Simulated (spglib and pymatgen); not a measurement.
Be(BC)2 in Pmmn

```cif
data_C8B8Be4
_chemical_formula_sum 'Be4 B8 C8'
_space_group_name_H-M_alt 'Pmmn :1'
_space_group_IT_number 59
_space_group_name_Hall 'P 2 2ab -1ab'
_cell_length_a 5.43397
_cell_length_b 6.13303
_cell_length_c 4.70150
_cell_angle_alpha 90.000
_cell_angle_beta 90.000
_cell_angle_gamma 90.000
loop_
_space_group_symop_operation_xyz
  'x, y, z'
  '-x, -y, z'
  'x+1/2, -y+1/2, -z'
  '-x+1/2, y+1/2, -z'
  '-x+1/2, -y+1/2, -z'
  'x+1/2, y+1/2, -z'
  '-x, y, z'
  'x, -y, z'
loop_
_atom_site_label
_atom_site_type_symbol
_atom_site_symmetry_multiplicity
_atom_site_Wyckoff_symbol
_atom_site_fract_x
_atom_site_fract_y
_atom_site_fract_z
_atom_site_occupancy
Be1 Be 4 e 0.50000 0.20332 0.18363 1
B1 B 2 b 0.00000 0.50000 0.47856 1
B2 B 4 f 0.24833 0.00000 0.00823 1
B3 B 2 a 0.00000 0.00000 0.49928 1
C1 C 4 f 0.25682 0.00000 0.33983 1
C2 C 2 a 0.00000 0.00000 0.83400 1
C3 C 2 b 0.00000 0.50000 0.14467 1
```

### Question
Decompose the zone-centre vibrations into irreducible representations and say which are IR or Raman active.

### Answer
Point group mmm, 20 atoms in the primitive cell, 60 modes. Γ = 10Ag + 3B1g + 9B2g + 8B3g + 3Au + 10B1u + 8B2u + 9B3u. Acoustic: B1u + B2u + B3u. IR active: 9B1u + 7B2u + 8B3u. Raman active: 10Ag + 3B1g + 9B2g + 8B3g. Silent: 3Au. (Labels as in phonopy's character tables, standard setting.)

The structure is the DFT-relaxed one (GGA, GGA+U or r2SCAN) of Materials Project entry mp-569299. Analysis: spglib and pymatgen, 0.01 Å.
